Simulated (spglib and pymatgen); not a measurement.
**Mn₃Al₉Si: a form to analyse**

An unreduced description of a crystal follows.

```
CELL_PARAMETERS angstrom
      6.81550     6.17315     5.53554
     -4.11971    -7.54328   -12.36230
     -0.18189     8.64432     6.35954
ATOMIC_POSITIONS crystal
  Al 0.50344 0.90617 0.40727
  Al 0.97641 0.04031 0.88024
  Al 0.92009 0.23947 0.82392
  Al 0.44712 0.71386 0.95948
  Al 0.44712 0.10533 0.35095
  Al 0.36788 0.43178 0.88024
  Al 0.87842 0.28115 0.40727
  Al 0.67925 0.33746 0.97455
  Al 0.35281 0.80818 0.64811
  Al 0.07072 0.33746 0.58308
  Al 0.54511 0.86449 0.82392
  Al 0.97641 0.43178 0.27171
  Al 0.05565 0.71386 0.35095
  Al 0.07072 0.72893 0.97455
  Al 0.92009 0.86449 0.44894
  Al 0.74428 0.80818 0.25664
  Al 0.35281 0.41671 0.25664
  Al 0.50344 0.28115 0.78225
  Mn 0.84522 0.93937 0.09870
  Mn 0.22866 0.20627 0.48215
  Mn 0.19487 0.93937 0.74904
  Mn 0.57832 0.55592 0.48215
  Mn 0.84522 0.58972 0.74904
  Mn 0.57832 0.20627 0.13249
  Si 0.21177 0.07282 0.11559
  Si 0.71177 0.57282 0.61559
```

Determine the space group and list the independent atoms.

Hexagonal, point group 6/mmm, Pearson symbol hP26; the primitive cell holds 26 atoms. Sites, in one of the equivalent choices of origin:

Space group P6₃/mmc (No. 194); a = b = 7.467 Å, c = 7.710 Å, α = β = 90.00°, γ = 120.00°

| atom | site | symmetry | x | y | z |
|---|---|---|---|---|---|
| Mn | 6h | mm2 | 0.2331 | 0.1166 | 0.2500 |
| Al | 12k | .m. | 0.2028 | 0.4057 | 0.0618 |
| Al | 6h | mm2 | 0.5417 | 0.0833 | 0.2500 |
| Si | 2a | -3m. | 0.0000 | 0.0000 | 0.0000 |

Coordinates from mp-15819 of the Materials Project (computed, not measured). Worked out with spglib and pymatgen to 0.01 Å.
